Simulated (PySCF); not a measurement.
Gas-phase reaction: 4 SnHCl + Sn(OH)2 → 2 SnO + 3 SnH2 + 4 Cl

Energies from PySCF, thermal terms from the rigid-rotor harmonic-oscillator model, ideal gas at 1 bar. † marks an energy on the PBE0/def2-TZVP geometry and frequencies. MP2 and CCSD(T) freeze the core. Open shells (unrestricted): Cl (multiplicity 2); the rest are closed-shell singlets. Spin-orbit splitting is ignored; it lowers the true energy and changes the entropy of Cl. Sn: scalar-relativistic def2 core potential, no spin-orbit coupling. SnHCl, Sn(OH)2, SnH2: computed as isolated molecules; such fragments, hydroxides, amides, oligomers or adducts are transient or little studied in the gas. MP2 isn't extrapolated to the basis-set limit. CCSD(T) isn't extrapolated to the basis-set limit. Warning, large T1 diagnostic: SnO (CCSD(T)/def2-TZVPP†).

MP2/def2-TZVPP† gives ΔH°(298 K) = 1524 kJ.

What do ωB97X-V/def2-TZVP†, CCSD(T)/def2-TZVPP†, PBE0/def2-QZVP† give?

ωB97X-V/def2-TZVP†: 1586 kJ; CCSD(T)/def2-TZVPP†: 1478 kJ; PBE0/def2-QZVP†: 1597 kJ. For scale, ΔH°(298 K) is 1524 kJ at this level, 1598 kJ at ωB97M-V/def2-TZVP†, and runs from 1356 to 1771 kJ over the 18 levels computed.
